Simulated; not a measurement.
We look at the energy change from cell B to cell A (8 Cl taken out). Reaction: cell B → cell A + 4 Cl2 (gas). The sign is products less reactants.

Cell A: a cell of 64 sites of KCl (rock salt, Fm-3m) with composition K32Cl16, with 16 sites empty, 0 held by another element and 0 atoms off the sites; partly filled levels (a metallic host or states in the gap) with PBE; spin state with PBE: run without spin, k-point mesh 2×2×2.
```xyz
48
Lattice="12.7629 0.0000 0.0000 0.0000 12.7629 0.0000 0.0000 0.0000 12.7629" Properties=species:S:1:pos:R:3 pbc="T T T"
K      0.0781     0.0025    -0.0003
K      0.0408     3.2442     3.1035
K      3.3020    -0.0297     3.3099
K      3.1986     3.2140     0.0006
K     -0.0197     0.0520     6.4353
K      0.0047     3.1652     9.6558
Cl     3.1780     3.2404     9.6487
K      3.1562     0.0519     9.5285
Cl    -0.0437    -0.0341     9.6088
K      3.1874     3.2150     6.4403
K      0.0182     6.3954    -0.0252
Cl     3.1370     6.3641    -0.0431
K      0.0400     9.5193     3.1816
K      3.2122     6.4421     3.1925
Cl    -0.0477     6.4009     3.1076
K      3.1375     9.5089     0.0085
Cl    -0.0382     9.5402     0.0000
K      0.0199     6.3497     6.2972
K      0.0197     9.5690     9.6110
Cl     3.1691     9.6448     9.6622
K      3.1612     6.4253     9.5545
Cl    -0.0278     6.3609     9.5399
K      3.2258     9.5075     6.4480
K      6.2618     0.0065     0.0547
K      6.3903     3.1600     3.1555
K      9.5577     0.0210     3.2801
Cl     6.4602    -0.0512     3.1998
K      9.5126     3.1646    -0.0140
Cl     6.3481     3.1545    -0.0540
K      6.4172     0.0913     6.3615
Cl     9.5359    -0.0435     6.4569
K      6.3434     3.1644     9.5779
Cl     9.5531     3.2104     9.5394
K      9.5594     0.0133     9.5613
Cl     6.3684     0.0099     9.6122
K      9.5611     3.1807     6.3791
K      6.3151     6.3425     0.0406
K      6.4073     9.5449     3.0936
Cl     9.6267     9.5902     3.2344
K      9.5706     6.3932     3.2016
Cl     6.4323     6.3348     3.1150
K      9.5600     9.4965    -0.0174
K      6.4035     6.3329     6.2188
Cl     9.6358     6.4258     6.3674
K      6.3875     9.6085     9.6684
Cl     9.6283     9.6192     9.5054
K      9.5695     6.4213     9.5044
K      9.5990     9.5824     6.3781
```

Cell B: a supercell of 64 sites of KCl (rock salt, Fm-3m) with eight empty Cl sites amid 6 K; the closest two of these centres are 4.5 Å apart, the farthest 11.1 Å; partly filled levels (a metallic host or states in the gap) with PBE; spin state with PBE: net moment 0.0 μB a cell, k-point mesh 2×2×2.
```
CELL_PARAMETERS angstrom
     12.76293     0.00000     0.00000
      0.00000    12.76293     0.00000
      0.00000     0.00000    12.76293
ATOMIC_POSITIONS crystal
  K  0.00183 0.99700 0.99820
  Cl 0.25464 0.99895 0.99777
  K  0.99984 0.25157 0.25171
  Cl 0.25041 0.25457 0.24941
  K  0.25206 0.00725 0.24770
  K  0.25111 0.24990 0.00265
  K  0.99997 0.00372 0.49941
  K  0.99788 0.24887 0.74882
  Cl 0.24477 0.25040 0.75605
  K  0.25217 0.00235 0.75214
  Cl 0.00108 0.99739 0.74690
  K  0.24931 0.25038 0.50310
  Cl 0.99775 0.25054 0.50190
  K  0.99971 0.50082 0.00041
  Cl 0.24991 0.50244 0.00245
  K  0.00098 0.74673 0.24865
  K  0.25125 0.49818 0.25087
  Cl 0.99859 0.49879 0.24836
  K  0.24862 0.75121 0.99809
  Cl 0.99894 0.74732 0.99839
  K  0.99778 0.49771 0.49975
  K  0.00070 0.74775 0.75208
  Cl 0.24977 0.75268 0.75363
  K  0.25067 0.50035 0.75331
  Cl 0.99909 0.49862 0.75152
  K  0.24592 0.75236 0.50249
  K  0.50185 0.00074 0.99869
  Cl 0.74943 0.99666 0.99774
  K  0.49830 0.25218 0.24891
  Cl 0.74725 0.25089 0.25299
  K  0.74944 0.00231 0.24702
  Cl 0.50341 0.00082 0.24636
  K  0.74715 0.24802 0.00180
  Cl 0.49925 0.25032 0.00004
  K  0.50131 0.00401 0.49828
  Cl 0.75131 0.99781 0.49886
  K  0.49616 0.25134 0.75086
  Cl 0.74833 0.24942 0.75011
  K  0.75068 0.00058 0.74954
  Cl 0.50198 0.99833 0.75005
  K  0.75094 0.25107 0.50096
  K  0.50036 0.49965 0.99993
  Cl 0.75040 0.50003 0.99995
  K  0.50132 0.75132 0.24893
  Cl 0.74953 0.75100 0.25193
  K  0.74991 0.49933 0.24933
  Cl 0.50238 0.50264 0.24644
  K  0.74929 0.74894 0.99972
  Cl 0.49850 0.75005 0.00156
  K  0.49892 0.49896 0.49950
  Cl 0.74891 0.50362 0.49995
  K  0.49846 0.75075 0.75409
  Cl 0.74944 0.75003 0.74678
  K  0.74973 0.49875 0.75052
  Cl 0.50166 0.50376 0.75234
  K  0.75483 0.75032 0.49938
```

Reference: an isolated Cl2 molecule (singlet) in a box of 11 × 11 × 14 Å.

All numbers come from an electronic-structure code, plane waves with PAW, the program's default PAW set, cutoff 420 eV, 500 eV for r2SCAN. The structures are at rest with PBE, within the held lattices; other levels are single points on them. Neutral cells; Fermi-Dirac smearing of at most 0.05 eV in the solids, energies taken to zero width. The lattices are those relaxed with PBE, so at other levels the solids can be strained, which adds to the spread. Larger cells are relaxed from a start prepared with the learned potential CHGNet, on a coarser mesh till forces fall under 0.03 eV/Å, which some starts already meet. A dispersion term (D3(BJ), or D4 for r2SCAN) was computed beside these levels and is taken off wherever the name lacks it. The PAW files were made for PBE and serve at the other functionals too. Space groups of crystals are read within 0.01 Å. Nuclei at rest; no vibrational terms. The structures are the rest points that the relaxations reached, not proven lowest. Spin states are those reached from the starting moments, not proven ground states. Values are for these cell sizes. The state moves with the level: B is free of partly filled levels with r2SCAN but metallic or partly filled with PBE.

**Question.** Give the value at the level PBE.

**Answer.** 33.25 eV, for cell B → cell A + 4 Cl2 (gas).

**Question.** How does the value move with the functional?

**Answer.** 
| Method | value (eV) | less PBE |
|---|---|---|
| r2SCAN | 37.61 | 4.36 |

The levels shown span 4.36 eV, from PBE (33.25) to r2SCAN (37.61).
